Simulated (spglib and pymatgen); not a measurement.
Space group P6₃/mmc (No. 194); a = 5.309 Å, b = 5.309 Å, c = 9.064 Å, α = 90.00°, β = 90.00°, γ = 120.00°

```
atom  site  symmetry       x       y       z
----  ----  --------  ------  ------  ------
Sm      4f       3m.  0.3333  0.6667  0.0649
Os      6h       mm2  0.3401  0.1701  0.2500
Os      2a      -3m.  0.0000  0.0000  0.0000
```

How many optical modes are there at Γ, of which symmetry, and which show in IR and Raman spectra?

Point group 6/mmm, 12 atoms in the primitive cell, 36 modes. Γ = 2A1g + A2g + 2B1g + 2E1g + 3E2g + 3A2u + B1u + 3B2u + 4E1u + 3E2u. Acoustic: A2u + E1u. IR active: 2A2u + 3E1u. Raman active: 2A1g + 2E1g + 3E2g. Silent: A2g + 2B1g + B1u + 3B2u + 3E2u. (Labels as in phonopy's character tables, standard setting.)

The structure is the DFT-relaxed one (GGA, GGA+U or r2SCAN) of Materials Project entry mp-570007. Worked out with spglib and pymatgen to 0.01 Å.
